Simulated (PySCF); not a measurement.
Ligand exchange on a metal centre used in film growth or etching (W Cl-CH3). All species are isolated molecules in the gas phase. One relaxed conformer stands for each flexible species; it need not be the lowest.

The HOMO–LUMO gap from two functionals at the same geometries (PBE-D3(BJ)/def2-SVP), both in PySCF: PBE-D3(BJ)/def2-TZVP and TPSSh-D3(BJ)/def2-TZVP. 

| species | TPSSh-D3(BJ)/def2-TZVP (eV) |
|---|---|
| 0 of 6 Cl replaced by CH3 ([W(Cl)6]) | 2.89 |
| 1 of 6 Cl replaced by CH3 ([W(Cl)5(CH3)]) | 2.43 |
| 2 of 6 Cl replaced by CH3 ([W(Cl)4(CH3)2]) | 2.82 |
| 3 of 6 Cl replaced by CH3 | 3.54 |
| 4 of 6 Cl replaced by CH3 ([W(Cl)2(CH3)4]) | 3.09 |
| 5 of 6 Cl replaced by CH3 ([W(Cl)(CH3)5]) | 3.64 |
| 6 of 6 Cl replaced by CH3 ([W(CH3)6]) | 3.94 |

### Question
What does PBE-D3(BJ)/def2-TZVP give for each?

### Answer

- 0 of 6 Cl replaced by CH3 ([W(Cl)6]): 2.11
- 1 of 6 Cl replaced by CH3 ([W(Cl)5(CH3)]): 1.61
- 2 of 6 Cl replaced by CH3 ([W(Cl)4(CH3)2]): 1.96
- 3 of 6 Cl replaced by CH3: 2.60
- 4 of 6 Cl replaced by CH3 ([W(Cl)2(CH3)4]): 2.15
- 5 of 6 Cl replaced by CH3 ([W(Cl)(CH3)5]): 2.66
- 6 of 6 Cl replaced by CH3 ([W(CH3)6]): 2.97
Over these rows, drawn at random from the members with no instability flagged (it was tested for open shells, ions and some series alone), PBE minus TPSSh-D3(BJ): mean -0.90 eV, from -0.98 eV to -0.78 eV.
